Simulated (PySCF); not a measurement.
Gas-phase reaction: 2 CH₃CF₃ + 3 C₃H₈ ⇌ 3 CF₂ + 5 C₂H₆

Computed with PySCF and rigid-rotor harmonic-oscillator thermochemistry at 1 bar. † marks an energy on the PBE0/def2-TZVP geometry and frequencies. MP2 freezes the core. All species are closed-shell singlets. MP2 isn't extrapolated to the basis-set limit; its ΔH°(298 K) is 895.2 kJ in def2-SVP and 866.3 kJ in def2-TZVPP. The harmonic model lacks anharmonicity and excited electronic states, which grow with temperature; levels with a mode under 35 cm⁻¹ are left out. Internal rotation in CH₃CF₃, C₃H₈, C₂H₆ is treated as a harmonic vibration of one conformer, which makes the entropy rough.

| level | ΔE electronic, kJ | ΔH°(298 K), kJ | ΔS°(298 K), J/K | ΔG°(600 K), kJ |
|---|---|---|---|---|
| HF/def2-TZVP† | 767 | 728 | 483 | 440 |
| M06-2X/def2-TZVP† | 877 | 838 | 483 | 549 |
| MP2/def2-TZVPP† | 905 | 866 | 483 | 578 |
| PBE0/def2-QZVP† | 890 | 851 | 483 | 563 |
| ωB97M-V/def2-TZVP† | 841 | 802 | 483 | 514 |
ΔH° is lowest at HF/def2-TZVP† and highest at MP2/def2-TZVPP†. No reference value is set beside these.
